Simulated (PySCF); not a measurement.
Gas-phase reaction: 2 In(CH₃)₃ ⇌ 2 InH + 3 C₂H₄ + 2 H₂

Computed with PySCF and rigid-rotor harmonic-oscillator thermochemistry at 1 bar. † marks an energy on the PBE0/def2-TZVP geometry and frequencies. CCSD(T) freezes the core. All species are closed-shell singlets. In: scalar-relativistic def2 core potential, no spin-orbit coupling. InH: computed as isolated molecules; such fragments, hydroxides, amides, oligomers or adducts are transient or little studied in the gas. CCSD(T) isn't extrapolated to the basis-set limit.

M06-2X/def2-TZVP† gives ΔH°(298 K) = 428 kJ.

Problem. What do ωB97X-V/def2-TZVP†, LDA/def2-TZVP†, CCSD(T)/def2-SVP† give?

Solution. ωB97X-V/def2-TZVP†: 461 kJ; LDA/def2-TZVP†: 560 kJ; CCSD(T)/def2-SVP†: 361 kJ. For scale, ΔH°(298 K) is 428 kJ at this level, 431 kJ at ωB97M-V/def2-TZVP†, and runs from 261 to 560 kJ over the 15 levels computed.
